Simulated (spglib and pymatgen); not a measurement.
CsHS in I4/m

Space group I4/m (No. 87); a = 8.310 Å, b = 8.310 Å, c = 9.163 Å, α = 90.00°, β = 90.00°, γ = 90.00°

```csv
atom,site,symmetry,x,y,z
Cs,4d,-4..,0.0000,0.5000,0.2500
Cs,4e,4..,0.0000,0.0000,0.2672
H,8h,m..,0.2418,0.0861,0.0000
S,8h,m..,0.2418,0.2487,0.0000
```

Q: Generate every atomic position in the conventional cell.

A: 24 atoms, in fractional coordinates:

```
atom       x       y       z
----  ------  ------  ------
Cs    0.0000  0.5000  0.2500
Cs    0.0000  0.5000  0.7500
Cs    0.5000  0.0000  0.2500
Cs    0.5000  0.0000  0.7500
Cs    0.0000  0.0000  0.2672
Cs    0.0000  0.0000  0.7328
Cs    0.5000  0.5000  0.2328
Cs    0.5000  0.5000  0.7672
H     0.0861  0.7582  0.0000
H     0.2418  0.0861  0.0000
H     0.2582  0.4139  0.5000
H     0.4139  0.7418  0.5000
H     0.5861  0.2582  0.5000
H     0.7418  0.5861  0.5000
H     0.7582  0.9139  0.0000
H     0.9139  0.2418  0.0000
S     0.2418  0.2487  0.0000
S     0.2487  0.7582  0.0000
S     0.2513  0.7418  0.5000
S     0.2582  0.2513  0.5000
S     0.7418  0.7487  0.5000
S     0.7487  0.2582  0.5000
S     0.7513  0.2418  0.0000
S     0.7582  0.7513  0.0000
```

Coordinates from mp-1183955 of the Materials Project (computed, not measured). By spglib and pymatgen, symprec 0.01 Å.
